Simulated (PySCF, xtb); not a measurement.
C3H11ClSi2, SMILES C[Si@@](CC)(Cl)[SiH3]. Other conformers were not sampled.

Harmonic wavenumbers (cm⁻¹) from GFN2-xTB (xtb) at its own minimum, in rising order: 15, 45, 89, 102, 116, 145, 167, 168, 244, 281, 391, 433, 444, 500, 655, 707, 750, 774, 802, 808, 816, 821, 980, 1020, 1071, 1244, 1289, 1370, 1417, 1479, 1482, 1486, 1509, 1512, 2232, 2242, 2245, 2962, 2979, 3016, 3027, 3034, 3035, 3039, 3040.

Q: What does r2SCAN-D4/def2-SVP (PySCF) give at its own minimum? (The exact figures need the calculation; the answer reports its results.)

A: 69, 96, 109, 110, 156, 161, 180, 192, 258, 290, 429, 491, 501, 520, 650, 660, 744, 780, 798, 863, 931, 933, 960, 977, 1040, 1242, 1249, 1253, 1383, 1416, 1421, 1429, 1474, 1477, 2198, 2215, 2222, 3020, 3030, 3032, 3078, 3121, 3130, 3137, 3148. Paired by order, the mean absolute difference is 44 cm⁻¹ and the zero-point energies are 80.0 and 80.9 kcal/mol.
